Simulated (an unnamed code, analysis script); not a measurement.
## FeGe: E(M) from dE/dM

Runs at fixed total moment give both an energy and the field that holds the moment. Check by hand that one is the integral of the other for FeGe, and predict a withheld energy.

Program: the unnamed code. Level of theory: PBE, PAW set soft_2. Results are calculated unless marked as measured.

**1. The structure**

The structure is hexagonal, space group P6/mmm (No. 191). Conventional cell: a = 4.998 Å, b = 4.998 Å, c = 4.116 Å, α = 90.00°, β = 90.00°, γ = 120.00°. Nearest to Fe lie 4 Fe at 2.50 Å and 6 Ge at 2.50 to 2.51 Å. Nearest to Ge lie 6 Fe at 2.50 Å. Nearest to Ge lie 6 Fe at 2.51 Å. Farther neighbours are not listed.

The cell comes from the Materials Project, a database of computed structures, and the real compound, where it exists, may take another one.

The cell of this run holds 6 atoms, 3 of them with a starting moment; values «a cell» refer to the cell of the run in question.

**2. One of the runs**

input.yaml reads:

```yaml
crystal:
  lattice:
    - [4.9976023358, 0.0, 0.0]
    - [-2.4988011679, 4.3280505808, 0.0]
    - [0.0, 0.0, 4.11576135]
  atoms:
    - { symbol: Fe, position: [0.5, 0.0, 0.0], spin: 0.2016 }
    - { symbol: Fe, position: [0.5, 0.5, 0.0], spin: 0.2017 }
    - { symbol: Fe, position: [0.0, 0.5, 0.0], spin: 0.2017 }
    - { symbol: Ge, position: [0.0, 0.0, 0.0] }
    - { symbol: Ge, position: [0.33333333, 0.66666667, 0.5] }
    - { symbol: Ge, position: [0.66666667, 0.33333333, 0.5] }
magnetization:
  spin_polarized: true
  initial_magnetization: 0.605
  spin_locking: { lock_magnetization: hard }
kpoints:
  mp_grid: { grid: [9, 9, 9] }
hamiltonian:
  xc: pbe
scf:
  occupations: { method: fermi_dirac, width: 0.05 }
  max_iter: 120
  convergence: { dr2_threshold: 1.0e-08 }
basis:
  ecutwfc: 420.0
```

Run with:

```bash
$ dft run input.yaml --threads 1 --pin off --max-ram 2560MiB --backend cpu --events-out ev --progress --plain --runs-dir out
```

Numbers of over 12 decimals in the logs are rounded to 6 here.

Output:

```text
Engine: dft, aarch64-unknown-linux-gnu
Pseudopotentials: kind: paw
Pseudopotential: Fe, paw, valence charge 16, recommended cutoff 420 eV (normal), Fe.paw
Pseudopotential: Ge, paw, valence charge 14, recommended cutoff 420 eV (normal), Ge.paw
Functional definition: PBE
  parameter kappa = 0.804
  parameter beta = 0.066725
  exchange = pbe_x(kappa = kappa, mu = beta*pi^2/3)
[...]
E_nonlocal   = 1908.117883
  E_hartree    = 6242.887965
  E_xc         = -582.232734
  E_vxc        = -651.983311  (∫ρ·V_xc dr)
  E_paw        = -10157.848725  (= ΣΔE_a)
  E_vpaw       = -1834.381527  (= ΣTr[D̂ρ^β])
  E_aug_tail   = 0.003448  (compensation charges beyond the density's cutoff)
  E_ewald      = -10765.805157
  E_smearing   = -0.056814  (= −TS)
  E_closure    = 0.000000  (closes the sum)
  Σ components = -26326.691898   (vs F -26326.691898, Δ=0.00e0)
[key lines of the parts left out:]
SCF converged after 20 iterations
Magnetization: 0.6050 μB (45.3025 up, 44.6975 down)
Free energy (F): -26326.691898 eV
Fermi energy:    14.201714 (↑ 14.201844, ↓ 14.201584) eV
```

Run time: 2.6 min. Hardware: 1 thread of Arm Neoverse V1, shared host; peak memory 1 GiB.

**3. The table**

The runs differ in the fixed total moment M alone. Energies count from a run without spin. The field is B = (E_F↑ − E_F↓)/2μB.

| M (μB a cell) | E (meV a cell) | B (T) |
| --- | --- | --- |
| 0.605 | -354.76 | 2 |
| 1.209 | -153.35 | -2427 |
| 1.814 | -358.13 | -953 |
| 2.419 | -461.39 | -5402 |
| 3.023 | -627.39 | -3765 |
| 3.628 | ? | -2383 |
| 4.232 | -771.20 | 138 |
| 4.837 | -743.74 | 1179 |
| 5.442 | -693.29 | 1747 |

Wanted: E at M = 3.628 μB.

**4. The relation**

Moving δN electrons from the down to the up channel costs (E_F↑ − E_F↓) δN and raises M by 2 μB δN, so dE/dM = (E_F↑ − E_F↓)/2μB = B, and one tesla is 0.05788 meV per μB. Between neighbours the trapezoid rule gives ΔE ≈ ½ (B₁ + B₂) ΔM × 0.05788:

| from M | to M | ΔE by the rule (meV) | ΔE of the runs (meV) |
| --- | --- | --- | --- |
| 0.605 | 1.209 | -42.38 | 201.41 |
| 1.209 | 1.814 | -59.19 | -204.78 |
| 1.814 | 2.419 | -111.29 | -103.25 |
| 2.419 | 3.023 | -160.26 | -166.00 |
| 3.023 | 3.628 | -107.65 | ? |
| 3.628 | 4.232 | -39.24 | ? |
| 4.232 | 4.837 | 23.06 | 27.46 |
| 4.837 | 5.442 | 51.24 | 50.45 |

So E(3.628) ≈ -627.39 + ½ × (-3765 + -2383) × 0.605 × 0.05788 = -735.0 meV.

**5. Where the field vanishes**

B changes sign from negative to positive between 3.628 and 4.232 μB, a minimum of E. Linear interpolation puts B = 0 at M = 3.628 + 2383 × 0.604 / 2521 = 4.20 μB.

**6. What came out**

| Quantity | Value |
| --- | --- |
| predicted energy | -735 meV |
| computed energy | -736 meV |
| moment at B = 0, by hand and by a free run | 4.20 and 4.19 μB |

What this shows: The rule predicts -735.0 meV, and the run gave -736.0 meV; the trapezoid rule takes B as linear between the points. A free run settled at 4.19 μB, against 4.20 μB by hand. From M = 0, with E = 0 and B = 0, the rule would give 0.039 meV at the first row against -355, so these runs don't join the state without spin smoothly. Among the visible rows the rule misses from 0.605 to 1.209 and 1.209 to 1.814 μB: there B bends sharply or the runs change branch. Only parallel starts were used; spin–orbit coupling and spin fluctuations are left out. Energies are free energies at a smearing of 0.05 eV, and with partly filled levels differences shift, at times strongly, as the smearing goes to zero.

[Logs and program files are shortened in this print: banners, set-up blocks, solver, clock and traceback lines can be left out without a mark of their own.]

[Logs are printed without paths, hosts, clocks, repeated set-up lines and the standing remarks that a program may print on its own settings, such as how far it seeks lower states.]

[Hosts, paths, dates, database ids (printed as entryN), source tags and the programs' standing remarks are cut or masked in the printed files.]
